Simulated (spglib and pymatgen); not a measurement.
**NaInH8(NF3)2: one structure**

Space group Fm-3m (No. 225); a = b = c = 8.767 Å, α = β = γ = 90.00°

```
atom  site  symmetry       x       y       z
----  ----  --------  ------  ------  ------
Na      4a      m-3m  0.0000  0.0000  0.0000
In      4b      m-3m  0.5000  0.5000  0.5000
H      32f       .3m  0.1822  0.1822  0.1822
N       8c      -43m  0.2500  0.2500  0.2500
F      24e      4m.m  0.0000  0.0000  0.2583
```

Q: Which lines does a powder of this crystal give with Ag Kα radiation (λ = 0.560885 Å)?

A: Simulated powder pattern, Ag Kα, λ = 0.560885 Å (kinematic, ideal powder, no thermal factors, no anomalous dispersion; the 30 strongest lines at most, above 1 %, up to 2θ = 30°):

```csv
2θ (°),d (Å),I/Imax (%),hkl
6.35,5.062,87,(111)
7.34,4.384,100,(200)
10.38,3.100,81,(220)
12.18,2.643,50,(311)
14.70,2.192,69,(400)
16.03,2.011,17,(331)
16.45,1.960,61,(420)
18.03,1.790,32,(422)
19.13,1.687,22,(511)+(333)
20.85,1.550,44,(440)
21.82,1.482,23,(531)
22.13,1.461,31,(442)+(600)
23.34,1.386,14,(620)
24.22,1.337,6.2,(533)
25.61,1.265,14,(444)
26.41,1.228,12,(551)+(711)
26.67,1.216,13,(640)
27.70,1.172,17,(642)
28.45,1.141,12,(731)+(553)
29.65,1.096,5.6,(800)
```

The structure is the DFT-relaxed one (GGA, GGA+U or r2SCAN) of Materials Project entry mp-643394. Worked out with spglib and pymatgen to 0.01 Å.
